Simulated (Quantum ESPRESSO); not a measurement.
# Input and output of a self-consistent single point for ZnS (P6_3mc, 4 atoms in the cell) (Quantum ESPRESSO)

Computed with PBE, PSlibrary PAW (PBE) pseudopotentials (plane waves; Quantum ESPRESSO).

Input:

```fortran
&control
  calculation = 'scf'
  outdir = './work'
  pseudo_dir = './'
  tprnfor = .true.
  tstress = .true.
/
&system
  ibrav = 0
  nat = 4
  ntyp = 2
  ecutwfc = 50
  ecutrho = 300
  occupations = 'smearing'
  smearing = 'fd'
  degauss = 0.0036749
/
&electrons
  conv_thr = 1e-10
/
ATOMIC_SPECIES
Zn    65.3800  Zn.pbe-dn-kjpaw_psl.1.0.0.UPF
S     32.0600  S.pbe-n-kjpaw_psl.1.0.0.UPF
ATOMIC_POSITIONS crystal
Zn    0.33333333    0.66666667    0.00014000
Zn    0.66666667    0.33333333    0.50014000
S     0.33333333    0.66666667    0.37486000
S     0.66666667    0.33333333    0.87486000
K_POINTS automatic
8 8 5  0 0 0
CELL_PARAMETERS angstrom
   3.80579972     0.00000000     0.00000000
  -1.90289986     3.29591924     0.00000000
   0.00000000     0.00000000     6.23798000
```

The program printed (abridged):

```
     file Zn.pbe-dn-kjpaw_psl.1.0.0.UPF: wavefunction(s)  4S 3D renormalized
     file S.pbe-n-kjpaw_psl.1.0.0.UPF: wavefunction(s)  3S 3P renormalized
     Message from routine setup:
     using ibrav=0 with symmetry is DISCOURAGED, use correct ibrav instead
     G-vector sticks info
     --------------------
     sticks:   dense  smooth     PW     G-vecs:    dense   smooth      PW
     Sum        1069     721    211                46385    25193    3995

     bravais-lattice index     =            0
     lattice parameter (alat)  =       7.1919  a.u.
     unit-cell volume          =     528.0354 (a.u.)^3
     number of atoms/cell      =            4
     number of atomic types    =            2
     number of electrons       =        36.00
     number of Kohn-Sham states=           22
     kinetic-energy cutoff     =      50.0000  Ry
     charge density cutoff     =     300.0000  Ry
     scf convergence threshold =      1.0E-10
     mixing beta               =       0.7000
     number of iterations used =            8  plain     mixing
     Exchange-correlation= SLA  PW   PBX  PBC
                           (   1   4   3   4   0   0   0)

     crystal axes: (cart. coord. in units of alat)
               a(1) = (   1.000000   0.000000   0.000000 )
               a(2) = (  -0.500000   0.866025   0.000000 )
               a(3) = (   0.000000   0.000000   1.639072 )

     reciprocal axes: (cart. coord. in units 2 pi/alat)
               b(1) = (  1.000000  0.577350 -0.000000 )
               b(2) = (  0.000000  1.154701  0.000000 )
               b(3) = (  0.000000 -0.000000  0.610101 )

     ./Zn.pbe-dn-kjpaw_psl.1.0.0.UPF
     Pseudo is Projector augmented-wave + core cor, Zval = 12.0
     Shape of augmentation charge: PSQ
     Using radial grid of 1201 points,  6 beta functions with:
     Q(r) pseudized with 0 coefficients

     ./S.pbe-n-kjpaw_psl.1.0.0.UPF
     Pseudo is Projector augmented-wave + core cor, Zval =  6.0
     Shape of augmentation charge: PSQ
     Using radial grid of 1151 points,  6 beta functions with:
     Q(r) pseudized with 0 coefficients

     atomic species   valence    mass     pseudopotential
     Zn               12.00    65.38000     Zn( 1.00)
     S                 6.00    32.06000     S ( 1.00)

     12 Sym. Ops. (no inversion) found ( 6 have fractional translation)

   Cartesian axes

     site n.     atom                  positions (alat units)
         1        Zn     tau(   1) = (  -0.0000000   0.5773503   0.0002295  )
         2        Zn     tau(   2) = (   0.5000000   0.2886751   0.8197655  )
         3        S      tau(   3) = (  -0.0000000   0.5773503   0.6144226  )
         4        S      tau(   4) = (   0.5000000   0.2886751   1.4339586  )

     number of k points=    30  Fermi-Dirac smearing, width (Ry)=  0.0037
                       cart. coord. in units 2pi/alat
        k(    1) = (   0.0000000   0.0000000   0.0000000), wk =   0.0062500
        k(    2) = (   0.0000000   0.0000000   0.1220203), wk =   0.0125000
        k(    3) = (   0.0000000   0.0000000   0.2440405), wk =   0.0125000
   [... 27 lines left out ...]

     Dense  grid:    46385 G-vectors     FFT dimensions: (  40,  40,  72)

     Smooth grid:    25193 G-vectors     FFT dimensions: (  36,  36,  54)

     Initial potential from superposition of free atoms

     starting charge      35.9928, renormalised to      36.0000

     Self-consistent Calculation

     iteration #  1     ecut=    50.00 Ry     beta= 0.70
     Davidson diagonalization with overlap
     ethr =  1.00E-02,  avg # of iterations =  3.8

     Threshold (ethr) on eigenvalues was too large:
     Diagonalizing with lowered threshold

     Davidson diagonalization with overlap
     ethr =  3.17E-04,  avg # of iterations =  2.8

     total energy              =    -620.23148818 Ry
     estimated scf accuracy    <       0.11274604 Ry

     iteration #  2     ecut=    50.00 Ry     beta= 0.70
     Davidson diagonalization with overlap
     ethr =  3.13E-04,  avg # of iterations =  2.3

     total energy              =    -620.25824085 Ry
     estimated scf accuracy    <       0.02275504 Ry

     iteration #  3     ecut=    50.00 Ry     beta= 0.70
     Davidson diagonalization with overlap
     ethr =  6.32E-05,  avg # of iterations =  4.1

     total energy              =    -620.26238458 Ry
     estimated scf accuracy    <       0.00187808 Ry

   [... 6 blocks of this kind left out ...]

     iteration # 10     ecut=    50.00 Ry     beta= 0.70
     Davidson diagonalization with overlap
     ethr =  8.34E-12,  avg # of iterations =  3.6

     total energy              =    -620.26307618 Ry
     estimated scf accuracy    <          1.1E-10 Ry

     iteration # 11     ecut=    50.00 Ry     beta= 0.70
     Davidson diagonalization with overlap
     ethr =  2.98E-13,  avg # of iterations =  4.2

     End of self-consistent calculation

          k = 0.0000 0.0000 0.0000 (  3141 PWs)   bands (ev):

    -7.2920  -6.3430  -0.3853  -0.3736  -0.3736  -0.2894  -0.2894   0.0855
     0.0855   0.1656   0.1656   0.3150   0.5738   5.0431   5.0431   5.8712
     5.9468   5.9468   8.1523   9.0306  12.2147  12.2147

          k = 0.0000 0.0000 0.1220 (  3123 PWs)   bands (ev):

    -7.2143  -6.4500  -0.3915  -0.3682  -0.3682  -0.3000  -0.3000  -0.0815
     0.0954   0.0954   0.1600   0.1600   1.2985   5.0907   5.1226   5.1226
     5.8527   5.8527   8.8192   9.1306  12.2726  12.2732

   [... 28 blocks of this kind left out ...]

     the Fermi energy is     7.1251 ev

!    total energy              =    -620.26307618 Ry
     estimated scf accuracy    <          5.7E-11 Ry
     smearing contrib. (-TS)   =      -0.00000000 Ry
     internal energy E=F+TS    =    -620.26307618 Ry

     The total energy is F=E-TS. E is the sum of the following terms:
     one-electron contribution =    -169.64914929 Ry
     hartree contribution      =     121.77380282 Ry
     xc contribution           =    -104.72797844 Ry
     ewald contribution        =    -184.54169260 Ry
     one-center paw contrib.   =    -283.11805867 Ry

     convergence has been achieved in  11 iterations

     Forces acting on atoms (cartesian axes, Ry/au):

     atom    1 type  1   force =     0.00000000   -0.00000000    0.00043138
     atom    2 type  1   force =     0.00000000    0.00000000    0.00043138
     atom    3 type  2   force =     0.00000000   -0.00000000   -0.00043138
     atom    4 type  2   force =     0.00000000    0.00000000   -0.00043138

     Total force =     0.000863     Total SCF correction =     0.000001

          total   stress  (Ry/bohr**3)                   (kbar)     P=       14.56
   0.00009747   0.00000000  -0.00000000           14.34        0.00       -0.00
   0.00000000   0.00009747  -0.00000000            0.00       14.34       -0.00
  -0.00000000  -0.00000000   0.00010194           -0.00       -0.00       15.00

   JOB DONE.
```

The run converged in 11 iterations.

The starting cell comes from a database of computed structures (which also holds hypothetical and non-ambient phases and stackings), without a prior relaxation at this level.

Cost on one core of a shared machine: roughly 70 s.
